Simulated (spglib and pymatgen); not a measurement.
Simulated powder pattern, Cu Kα1, λ = 1.54056 Å (kinematic, ideal powder, no thermal factors, no anomalous dispersion; the 14 strongest lines at most, above 1 %, up to 2θ = 90°):

| 2θ (°) | I/Imax (%) |
|---|---|
| 15.27 | 6.3 |
| 21.66 | 1.9 |
| 30.83 | 100 |
| 34.57 | 2.6 |
| 37.99 | 5.0 |
| 41.17 | 1.7 |
| 44.16 | 27 |
| 46.99 | 1.4 |
| 54.82 | 39 |
| 64.22 | 16 |
| 72.92 | 17 |
| 77.11 | 1.5 |
| 81.24 | 5.5 |
| 89.36 | 21 |

Question: Which structure gives this pattern?
(A) BaGdFe2O5, P4/mmm (No. 123), a = b = 3.9956 Å, c = 7.6292 Å, α = β = γ = 90.00°
(B) Ba5Gd8Zn4O21, I4/m (No. 87), a = b = 14.0502 Å, c = 5.8157 Å, α = β = γ = 90.00°
(C) BaSm2CuO5, Pnma (No. 62), a = 12.4753 Å, b = 5.8052 Å, c = 7.3855 Å, α = β = γ = 90.00°
(D) Ba4Gd(CuO3)3, Pm-3n (No. 223), a = b = c = 8.1975 Å, α = β = γ = 90.00°

Answer: D, Ba4Gd(CuO3)3, Pm-3n (No. 223), a = b = c = 8.1975 Å, α = β = γ = 90.00°

Other candidates: BaGdFe2O5, DFT-relaxed, Materials Project mp-20989; Ba5Gd8Zn4O21, DFT-relaxed, Materials Project mp-16538; BaSm2CuO5, DFT-relaxed, Materials Project mp-21568.

The structure is the DFT-relaxed one (GGA, GGA+U or r2SCAN) of Materials Project entry mp-1214933. Analysis: spglib and pymatgen, 0.01 Å.
